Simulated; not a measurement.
# Stack of 2H-WS2 under Ta2CCl2 MXene, unshifted in a perpendicular field, part 3 of 5

What dipole does a perpendicular field induce in the stack of 2H-WS2 under Ta2CCl2 MXene, unshifted? A positive field points along +c.

Plane-wave DFT, PBE-D3(BJ), built-in PAW (the session's first sound run).

So far. Step 7 (Atoms held, field 0.2 V/Å): The dipole is 0.165 e·Å, 0.138 e·Å from its value without field. Step 8 (Single point, field 0.3 V/Å): The dipole is 0.235 e·Å, 0.208 e·Å from its value without field.

## (9) Response, atoms held

This step: plane-wave DFT, PBE-D3(BJ), built-in PAW; response to a field along the normal, atoms held.

The dipoles give the slope, and the difference of two potentials shows where the field is screened.

This step gave:

```
equivalent conductor thickness p/(ε₀AE) : 13.70 Å
distance between the outer atoms        : 12.38 Å
```

The dipole of the cell by applied field:

```csv
applied field (V/Å),dipole of the cell (e·Å)
-0.050,-0.00745
0.000,0.0267
0.050,0.0609
0.100,0.0954
0.200,0.165
0.300,0.235
```

Local field over the applied field, running mean. From the potentials at -0.05 and 0.05 V/Å; running mean over 2.5 Å. Local field over applied field against z:

z (Å), local field over applied field and a bar from the least value:
```
        5      0.997 ##############################
        6      0.972 #############################
        7      0.825 #########################
        8      0.503 ###############
        9      0.188 ######
       10      0.053 ##
       11      0.026 #
       12      0.038 #
       13      0.118 ####
       14      0.152 #####
       15      0.099 ###
       16      0.038 #
       17      0.015 #
       18     -0.004 
       19      0.024 #
       20      0.070 ##
       21      0.151 #####
       22      0.394 ############
       23      0.741 ######################
       24      0.951 #############################
       25      0.994 ##############################
       26      0.999 ##############################
```

Electrons, planar mean, per unit field. Induced electron density against z:

```
z (Å)  induced electron density (e/Å³ per V/Å)
  4.5                                   4.4e-6
  5.0                                   1.4e-5
  5.5                                   4.3e-5
  6.0                                   1.3e-4
  6.5                                   3.7e-4
  7.0                                   9.7e-4
  7.5                                  0.00227
  8.0                                  0.00356
  8.5                                  0.00203
  9.0                                  0.00100
  9.5                                   3.5e-4
 10.0                                  -6.9e-4
 10.5                                  0.00111
 11.0                                  -6.0e-5
 11.5                                  -8.5e-5
 12.0                                  -2.7e-4
 12.5                                  -4.8e-4
 13.0                                 -0.00103
 13.5                                  -5.5e-4
 14.0                                   1.9e-4
 14.5                                   9.0e-4
 15.0                                   8.2e-4
 15.5                                   2.8e-4
 16.0                                  -3.6e-5
 16.5                                  -2.2e-4
 17.0                                   2.5e-4
 17.5                                   2.2e-4
 18.0                                   3.2e-4
 18.5                                  -3.8e-5
 19.0                                  -2.8e-4
 19.5                                 -0.00104
 20.0                                  -8.0e-4
 20.5                                   9.9e-4
 21.0                                   5.5e-5
 21.5                                 -0.00122
 22.0                                 -0.00323
 22.5                                 -0.00332
 23.0                                 -0.00160
 23.5                                  -6.1e-4
 24.0                                  -2.2e-4
 24.5                                  -7.9e-5
 25.0                                  -2.8e-5
 25.5                                  -1.0e-5
 26.0                                  -3.7e-6
```

By hand: between -0.05 and 0.05 V/Å the dipole changes by 0.06835 e·Å, a slope of 0.6835 e·Å²/V. A perfect conductor of thickness t has p = ε₀AEt, so t = 180.95 × 0.6835 / 9.056 = 13.66 Å (e/ε₀ = 180.95 V·Å, A in Å²).

The induced dipole is that of a conductor 13.70 Å thick.

## (10) Relaxing in the field, field 0.1 V/Å

This step: plane-wave DFT, PBE-D3(BJ), built-in PAW.

Now the atoms may follow the field. A weak field makes forces of meV/Å to tens of meV/Å, so the force tolerance is set well below the usual one.

input.yaml

```yaml
crystal:
  lattice:
    - [3.233708859, 0.0, 0.0]
    - [-1.6168544295, 2.8004740204, 0.0]
    - [0.0, 0.0, 30.3839760579]
  atoms:
    - { symbol: S, position: [0.3333333333, 0.6666666667, 0.2962087642] }
    - { symbol: W, position: [0.0, 0.0, 0.3471948574] }
    - { symbol: S, position: [0.3333333333, 0.6666666667, 0.3980967971] }
    - { symbol: Cl, position: [0.3333333333, 0.6666666667, 0.5115932127] }
    - { symbol: Ta, position: [0.6666666667, 0.3333333333, 0.5715102248] }
    - { symbol: C, position: [0.0, 0.0, 0.6075533383] }
    - { symbol: Ta, position: [0.3333333333, 0.6666666667, 0.6434635715] }
    - { symbol: Cl, position: [0.6666666667, 0.3333333333, 0.7037912358] }
kpoints:
  mp_grid: { grid: [12, 12, 1] }
hamiltonian:
  xc: pbe
  dispersion: d3bj
scf:
  occupations: { method: fermi_dirac, width: 0.02585 }
  convergence: { dr2_threshold: 1.0e-10 }
efield:
  axis: 3
  dipole_correction: true
  ramp_position: 0.9579
  ramp_width: 0.0833
  amplitude: 0.1
relax:
  f_tol: 0.001
  max_steps: 60
output:
  write_potential: true
  write_density: true
  volumetric_format: npy
```

Command:

```sh
dft run input.yaml --threads 4 --pin off --max-ram 6144MiB --backend cpu --events-out ev --progress --plain --runs-dir out
```

Numbers of over 12 decimals in the logs are rounded to 6 here.

The program printed:

```text
[...]
Crystal: 8 atoms, lattice volume = 275.155 Å³
Basis set: ecut = 420 eV, 5477 PW (Γ), exchange–correlation on 48×48×432 points (8 copies of the dense FFT grid, shifted against one another)
Bands: 43, of which v1, the nominal top of the filled ones, is band 35 counted from 1 (34 counted from 0)
Symmetry: 6 space group operations
[...]
k-points: 19 of 144 (time reversal used)
[...]
SCF iter   1: F=—  HF=-34477.236480 eV  |F-HF|=—  |Δ(HF+E_count)|=         —  Δρ=5.43e-2  dr2=1.94e1  ethr=3.10e-3  p=0.072 e·Å  D=4.75e-2 V/Å  ΔV_dip=-1.44 eV  dr2_dipole=3.27e-3  V_vac-E_F(+/−)=6.61/5.34 eV  ⟨swp⟩=8.8  Hψ=4255  notcnv=0
[...]
SCF iter  16: F=-34473.000172 eV  HF=-34473.000172 eV  |F-HF|=9.24e-10  |Δ(HF+E_count)|=   1.74e-9  Δρ=1.41e-7  dr2=3.35e-11  ethr=1.00e-12  p=0.099 e·Å  D=6.52e-2 V/Å  ΔV_dip=-1.98 eV  dr2_dipole=3.01e-12  V_vac-E_F(+/−)=4.23/3.50 eV  ⟨swp⟩=7.2  Hψ=5382  notcnv=0
SCF 1 converged in 16 iterations: F = -34473.000172 eV  dr2 = 3.35e-11
[...]
relax step   1: F+E_penalty+E_count = -34473.00017169 eV  Δ(F+E_penalty+E_count) = +0.000e0 eV  max|allowed force component| = 2.075e-2 eV/Å  Δτ_max = 0.0000 Å  (16 SCF iters, accepted)
[...]
SCF iter   9: F=-34473.000192 eV  HF=-34473.000192 eV  |F-HF|=7.13e-10  |Δ(HF+E_count)|=   1.39e-9  Δρ=1.44e-7  dr2=6.44e-11  ethr=1.00e-12  p=0.100 e·Å  D=6.57e-2 V/Å  ΔV_dip=-2.00 eV  dr2_dipole=2.00e-11  V_vac-E_F(+/−)=4.21/3.50 eV  ⟨swp⟩=7.2  Hψ=5520  notcnv=0
SCF 2 converged in 9 iterations: F = -34473.000192 eV  dr2 = 6.44e-11
relax step   2: F+E_penalty+E_count = -34473.00019190 eV  Δ(F+E_penalty+E_count) = -2.021e-5 eV  max|allowed force component| = 1.354e-2 eV/Å  Δτ_max = 0.0053 Å  (9 SCF iters, accepted)
SCF iter   1: F=—  HF=-34473.000135 eV  |F-HF|=—  |Δ(HF+E_count)|=         —  Δρ=9.12e-5  dr2=9.10e-5  ethr=1.35e-6  p=0.100 e·Å  D=6.57e-2 V/Å  ΔV_dip=-2.00 eV  dr2_dipole=2.68e-5  V_vac-E_F(+/−)=4.22/3.50 eV  ⟨swp⟩=2.0  Hψ=1508  notcnv=0  defer=29
[...]
SCF iter   9: F=-34473.000205 eV  HF=-34473.000205 eV  |F-HF|=7.28e-11  |Δ(HF+E_count)|=  2.84e-10  Δρ=8.00e-8  dr2=3.58e-11  ethr=1.00e-12  p=0.100 e·Å  D=6.55e-2 V/Å  ΔV_dip=-1.99 eV  dr2_dipole=3.56e-12  V_vac-E_F(+/−)=4.22/3.50 eV  ⟨swp⟩=7.1  Hψ=5312  notcnv=0
SCF 3 converged in 9 iterations: F = -34473.000205 eV  dr2 = 3.58e-11
relax step   3: F+E_penalty+E_count = -34473.00020519 eV  Δ(F+E_penalty+E_count) = -1.328e-5 eV  max|allowed force component| = 2.394e-3 eV/Å  Δτ_max = 0.0019 Å  (9 SCF iters, accepted)
[...]
relax step   4: F+E_penalty+E_count = -34473.00020532 eV  Δ(F+E_penalty+E_count) = -1.377e-7 eV  max|allowed force component| = 1.811e-3 eV/Å  Δτ_max = 0.0001 Å  (6 SCF iters, accepted)
SCF iter   1: F=—  HF=-34473.000121 eV  |F-HF|=—  |Δ(HF+E_count)|=         —  Δρ=6.06e-6  dr2=9.87e-8  ethr=2.81e-9  p=0.100 e·Å  D=6.55e-2 V/Å  ΔV_dip=-1.99 eV  dr2_dipole=7.02e-9  V_vac-E_F(+/−)=4.22/3.50 eV  ⟨swp⟩=2.0  Hψ=1491  notcnv=0  defer=29
[...]
SCF iter   6: F=-34473.000205 eV  HF=-34473.000205 eV  |F-HF|=4.44e-10  |Δ(HF+E_count)|=   1.94e-9  Δρ=7.25e-8  dr2=1.21e-11  ethr=1.00e-12  p=0.100 e·Å  D=6.55e-2 V/Å  ΔV_dip=-1.99 eV  dr2_dipole=2.96e-15  V_vac-E_F(+/−)=4.22/3.50 eV  ⟨swp⟩=9.1  Hψ=5072  notcnv=0
SCF 5 converged in 6 iterations: F = -34473.000205 eV  dr2 = 1.21e-11
relax step   5: F+E_penalty+E_count = -34473.00020544 eV  Δ(F+E_penalty+E_count) = -1.140e-7 eV  max|allowed force component| = 2.302e-5 eV/Å  Δτ_max = 0.0001 Å  (6 SCF iters, accepted)
[...]
the band table was solved once a step of the walk had ended and its energy, with any forces and stress, was formed, with the checks that follow a solve (4673 applications of the Hamiltonian). They found nothing against the state; the energy, forces and stress were not computed again (output.eigenvalues in the input reference)
WARN: The input density's exchange-correlation potential varies sharply where the density is thin. Do not read a vacuum level from v_tot or v_xc, or from such a field of the output density. On a cell that repeats whose density bears no net charge and no dipole along the vacuum's axis use v_es (v_loc + v_h of the components); under efield.dipole_correction with no amplitude use v_es + v_field, which holds any external [...]
SCF converged after 6 iterations
Free energy (F): -34473.000205 eV
[...]
Internal energy: -34472.996599 eV  (E = F + TS)
E sigma→0 (E₀):  -34472.998402 eV
Entropy (-TS):   -0.003607 eV (-0.451 meV/atom)
Fermi energy:    4.521960 eV
Dipole field:    D = 0.065538 V/Å  (p = 0.099657 e·Å, saw-weighted, corrected)
Work function:   not extracted (applied field tilts the vacuum); planar V_es + V_field profile in the machine report
[...]
--- Forces (eV/Å), atoms counted from 1 ---
  atom   1  S     -0.00000000    -0.00000000    -0.00001887
  atom   2  W      0.00000000     0.00000000    -0.00001355
  atom   3  S      0.00000000    -0.00000000     0.00002119
  atom   4  Cl    -0.00000000     0.00000000    -0.00001817
  atom   5  Ta     0.00000000    -0.00000000     0.00000815
  atom   6  C      0.00000000    -0.00000000     0.00000810
  atom   7  Ta     0.00000000     0.00000000     0.00002298
  atom   8  Cl     0.00000000     0.00000000    -0.00001017
  max |Σ_I F_I| component: 3.47e-7 eV/Å
--- Band table (eV; the first three rows and the last of 19) ---
  k-point 0: bands = [... 31 lower, 1.1537, 2.8136, 2.8136, 3.0835, 3.7977, 5.6191, 5.6191, 5.6828, ... 4 higher]
  k-point 1: bands = [... 31 lower, 1.5137, 2.6433, 3.0004, 3.0072, 3.8506, 5.3300, 5.5922, 5.6382, ... 4 higher]
  k-point 2: bands = [... 31 lower, 1.5845, 2.1047, 2.6824, 3.4895, 3.9876, 5.0597, 5.3945, 5.5761, ... 4 higher]
  k-point 18: bands = [... 31 lower, 0.6820, 2.8865, 3.4767, 3.9263, 3.9415, 4.5040, 6.0710, 6.3450, ... 4 higher]
--- Relaxed structure (5 steps of the walk, 5 accepted, 0 SCFs on fresh bases) ---
  F+E_penalty+E_count = -34473.00020544 eV   max|allowed force component| = 2.302e-5 eV/Å
  atoms:
    - { symbol: S, position: [0.333333, 0.666667, 0.296311] }
    - { symbol: W, position: [-1.8432021062763107e-17, -2.3097525208882147e-17, 0.347275] }
    - { symbol: S, position: [0.333333, 0.666667, 0.398157] }
    - { symbol: Cl, position: [0.333333, 0.666667, 0.511566] }
    - { symbol: Ta, position: [0.666667, 0.333333, 0.571480] }
[...]
- { symbol: Ta, position: [0.333333, 0.666667, 0.643431] }
    - { symbol: Cl, position: [0.666667, 0.333333, 0.703682] }
```

The job ended after 30 s (4 threads of Arm Neoverse V1, shared host; peak memory 0.71 GiB; 1.9 min of CPU time).

No atom moved by 0.005 Å in the relaxation.

Numbers from this step:

```
energy at zero smearing : -34472.9984 eV
dipole along the normal : 0.09966 e·Å
```

The relaxation took 5 steps and lowered the energy by 3.4e-5 eV; the largest force on the free atoms ends at 2.3e-5 eV/Å.

The dipole is 0.0997 e·Å, 0.0730 e·Å from its value without field.

## (11) Relaxing in the field, field -0.1 V/Å

The opposite sign, again from the field-free geometry; the difference of the two cancels what relaxes without a field.

input.yaml: that of step 10 with these lines changed.

```diff
@@ -27,3 +27,3 @@
   ramp_width: 0.0833
-  amplitude: 0.1
+  amplitude: -0.1
 relax:
```

The program printed:

```text
[...]
Crystal: 8 atoms, lattice volume = 275.155 Å³
Basis set: ecut = 420 eV, 5477 PW (Γ), exchange–correlation on 48×48×432 points (8 copies of the dense FFT grid, shifted against one another)
Bands: 43, of which v1, the nominal top of the filled ones, is band 35 counted from 1 (34 counted from 0)
Symmetry: 6 space group operations
[...]
atoms:
    - { symbol: S, position: [0.333333, 0.666667, 0.296256] }
[...]
- { symbol: S, position: [0.333333, 0.666667, 0.398163] }
    - { symbol: Cl, position: [0.333333, 0.666667, 0.511570] }
    - { symbol: Ta, position: [0.666667, 0.333333, 0.571449] }
[...]
- { symbol: Ta, position: [0.333333, 0.666667, 0.643402] }
    - { symbol: Cl, position: [0.666667, 0.333333, 0.703799] }
[key lines of the parts left out:]
SCF converged after 7 iterations
Free energy (F): -34472.994348 eV
Fermi energy:    4.510829 eV
Dipole field:    D = -0.027049 V/Å  (p = -0.041131 e·Å, saw-weighted, corrected)
```

Run time: 30 s. Hardware: 4 threads; peak memory 0.71 GiB.

No atom moved by 0.005 Å in the relaxation.

Numbers from this step:

| Item | Value |
| --- | --- |
| energy at zero smearing | -34472.9925 eV |
| dipole along the normal | -0.04113 e·Å |

The relaxation took 5 steps and lowered the energy by 2.7e-5 eV; the largest force on the free atoms ends at 5.5e-5 eV/Å.

The dipole is -0.0411 e·Å, -0.0678 e·Å from its value without field.

## (12) Response, atoms relaxed

This step: plane-wave DFT, PBE-D3(BJ), built-in PAW; response to a field along the normal, atoms relaxed.

The same analysis on the two relaxed runs holds the ionic part too; their mesh is coarser, so small differences from the held value can come from that.

This step gave:

* equivalent conductor thickness p/(ε₀AE): 14.07 Å

Table of dipole of the cell by applied field:

| applied field (V/Å) | dipole of the cell (e·Å) |
| --- | --- |
| -0.1000 | -0.0411 |
| 0.1000 | 0.0997 |

Local field over the applied field, running mean. From the potentials at -0.1 and 0.1 V/Å; running mean over 2.5 Å. Local field over applied field against z:

```csv
z (Å),local field over applied field
4.5,0.999
5.0,0.997
5.5,0.991
6.0,0.974
6.5,0.935
7.0,0.874
7.5,0.697
8.0,0.487
8.5,0.306
9.0,0.190
9.5,0.0388
10.0,-6.3e-4
10.5,0.0308
11.0,0.0392
11.5,0.00365
12.0,0.0225
12.5,0.0542
13.0,0.0553
13.5,0.0552
14.0,0.0533
14.5,0.0564
15.0,0.0547
15.5,0.0535
16.0,0.0193
16.5,-0.0357
17.0,-0.0351
17.5,-8.7e-4
18.0,-0.0170
18.5,-0.0406
19.0,-0.00460
19.5,-0.0748
20.0,-0.0355
20.5,0.129
21.0,0.213
21.5,0.293
22.0,0.513
22.5,0.615
23.0,0.648
23.5,0.810
24.0,0.940
24.5,0.980
25.0,0.993
25.5,0.998
26.0,0.999
```

The induced electron density oscillates, so the rows of the table below give means over windows of 1 Å about each position, cut where the curve ends. Its maxima inside the range that stand out by 2 % of the span (Å: e/Å³ per V/Å): 7.6: 0.00172, 9.6: 0.00261, 11.1: 0.00478, 14.9: 7.3e-4, 17.9: 0.00703, 20.7: 0.0143. Its minima: 8.4: -0.00128, 10.1: -0.00281, 12.9: -7.8e-4, 16.9: -0.00674, 19.0: -0.00656, 22.1: -0.0156.

Electrons, planar mean, per unit field. Table of induced electron density by z; means over each step:

```
z (Å)  induced electron density (e/Å³ per V/Å)
    5                                   1.7e-5
    6                                   1.5e-4
    7                                   9.0e-4
    8                                   4.9e-4
    9                                   4.4e-4
   10                                  -1.1e-4
   11                                  0.00339
   12                                   4.6e-4
   13                                  -5.9e-4
   14                                   7.8e-5
   15                                   4.9e-4
   16                                 -0.00120
   17                                 -0.00365
   18                                  0.00397
   19                                 -0.00397
   20                                  0.00633
   21                                  0.00660
   22                                  -0.0105
   23                                 -0.00293
   24                                  -3.0e-4
   25                                  -3.5e-5
   26                                  -5.7e-6
```

The induced dipole is that of a conductor 14.07 Å thick.

## (13) Same geometry, cutoff 420 eV, functional LDA

This step: plane-wave DFT, LDA, built-in PAW.

The geometry is kept and the functional is LDA; other changes against the main runs: SCF threshold 1.0e-10 → 1.0e-09 eV, k-mesh 18×18×1 → 6×6×1 and no dispersion term, which doesn't act on the electrons.

input.yaml: that of step 11 with these lines changed.

```diff
@@ -15,9 +15,8 @@
 kpoints:
-  mp_grid: { grid: [12, 12, 1] }
+  mp_grid: { grid: [6, 6, 1] }
 hamiltonian:
-  xc: pbe
-  dispersion: d3bj
+  xc: lda
 scf:
   occupations: { method: fermi_dirac, width: 0.02585 }
-  convergence: { dr2_threshold: 1.0e-10 }
+  convergence: { dr2_threshold: 1.0e-09 }
 efield:
@@ -27,6 +26,3 @@
   ramp_width: 0.0833
-  amplitude: -0.1
-relax:
-  f_tol: 0.001
-  max_steps: 60
+  amplitude: 0.1
 output:
```

The program printed:

```text
[...]
Crystal: 8 atoms, lattice volume = 275.155 Å³
Basis set: ecut = 420 eV, 5477 PW (Γ)
Bands: 43, of which v1, the nominal top of the filled ones, is band 35 counted from 1 (34 counted from 0)
Symmetry: 6 space group operations
[...]
k-points: 7 of 36 (time reversal used)
[...]
SCF iter   1: F=—  HF=-33577.053519 eV  |F-HF|=—  |Δ(HF+E_count)|=         —  Δρ=5.29e-2  dr2=1.96e1  ethr=3.10e-3  p=0.072 e·Å  D=4.75e-2 V/Å  ΔV_dip=-1.44 eV  dr2_dipole=3.58e-3  V_vac-E_F(+/−)=7.15/5.88 eV  ⟨swp⟩=8.6  Hψ=1512  notcnv=0
[...]
SCF iter  15: F=-33572.782665 eV  HF=-33572.782665 eV  |F-HF|=2.91e-11  |Δ(HF+E_count)|=  9.02e-10  Δρ=2.05e-7  dr2=2.08e-10  ethr=1.43e-12  p=0.082 e·Å  D=5.42e-2 V/Å  ΔV_dip=-1.65 eV  dr2_dipole=1.69e-11  V_vac-E_F(+/−)=4.92/3.86 eV  ⟨swp⟩=12.4  Hψ=1079  notcnv=0
SCF 1 converged in 15 iterations: F = -33572.782665 eV  dr2 = 2.08e-10
[...]
SCF converged after 15 iterations
Free energy (F): -33572.782665 eV
[...]
Internal energy: -33572.780686 eV  (E = F + TS)
E sigma→0 (E₀):  -33572.781676 eV
Entropy (-TS):   -0.001979 eV (-0.247 meV/atom)
Fermi energy:    3.953534 eV
Dipole field:    D = 0.054153 V/Å  (p = 0.082345 e·Å, saw-weighted, corrected)
Work function:   not extracted (applied field tilts the vacuum); planar V_es + V_field profile in the machine report
[...]
--- Band table (eV; the first three rows and the last of 7) ---
  k-point 0: bands = [... 31 lower, 0.8847, 2.6270, 2.6672, 2.6672, 3.6291, 5.2228, 5.2228, 5.4367, ... 4 higher]
  k-point 1: bands = [... 31 lower, 1.2009, 1.9718, 2.2322, 3.3480, 3.8263, 4.7763, 4.9985, 5.1318, ... 4 higher]
  k-point 2: bands = [... 31 lower, 0.7280, 0.8079, 1.3575, 4.4368, 4.7764, 4.8903, 5.0248, 5.5245, ... 4 higher]
  k-point 6: bands = [... 31 lower, 0.2999, 2.4256, 3.3257, 3.7941, 3.8036, 4.0196, 5.8283, 5.8684, ... 4 higher]
```

Wall time 4 s (4 threads); peak memory 0.62 GiB; 15 s of CPU time.

This step gave:

```yaml
energy_at_zero_smearing: -33572.7817 eV
dipole_along_the_normal: 0.08234 e·Å
```

The dipole is 0.0823 e·Å.

## (14) Same geometry, cutoff 420 eV, functional LDA (run 2)

The same run in the opposite field.

input.yaml: that of step 13 with these lines changed.

```diff
@@ -26,3 +26,3 @@
   ramp_width: 0.0833
-  amplitude: 0.1
+  amplitude: -0.1
 output:
```

The program printed:

```text
[...]
Crystal: 8 atoms, lattice volume = 275.155 Å³
Basis set: ecut = 420 eV, 5477 PW (Γ)
Bands: 43, of which v1, the nominal top of the filled ones, is band 35 counted from 1 (34 counted from 0)
Symmetry: 6 space group operations
[...]
k-points: 7 of 36 (time reversal used)
[...]
k-point 0: bands = [... 31 lower, 0.8420, 2.6357, 2.6357, 2.6919, 3.5959, 5.2832, 5.2832, 5.4130, ... 4 higher]
  k-point 1: bands = [... 31 lower, 1.2697, 1.9394, 2.2937, 3.3158, 3.7918, 4.7853, 5.0350, 5.1933, ... 4 higher]
  k-point 2: bands = [... 31 lower, 0.7893, 0.8450, 1.4172, 4.4025, 4.7444, 4.9490, 5.0770, 5.4995, ... 4 higher]
  k-point 6: bands = [... 31 lower, 0.3668, 2.4843, 3.2898, 3.7569, 3.7741, 4.0751, 5.8297, 5.8941, ... 4 higher]
[key lines of the parts left out:]
SCF converged after 16 iterations
Free energy (F): -33572.779986 eV
Fermi energy:    3.963311 eV
Dipole field:    D = -0.036015 V/Å  (p = -0.054764 e·Å, saw-weighted, corrected)
```

The job ended after 4.2 s (4 threads; peak memory 0.62 GiB).

The dipole is -0.0548 e·Å.

## (15) Response at this level

This step: plane-wave DFT, LDA, built-in PAW; response to a field along the normal, atoms held.

The two signs of the field give the slope at this level.

This step gave:

```
equivalent conductor thickness p/(ε₀AE) : 13.70 Å
```

The induced dipole is that of a conductor 13.70 Å thick.

(Part 3 of 5 ends here.)

[Logs are printed without paths, hosts, clocks, repeated set-up lines and the standing remarks that a program may print on its own settings, such as how far it seeks lower states.]

[Hosts, paths, dates, database ids (printed as entryN), source tags and the programs' standing remarks are cut or masked in the printed files.]

[Maps of the electrostatic potential energy from the program leave out the sawtooth potential of an applied field or a dipole correction, so their vacuum need not be flat; planar profiles and work functions include it.]
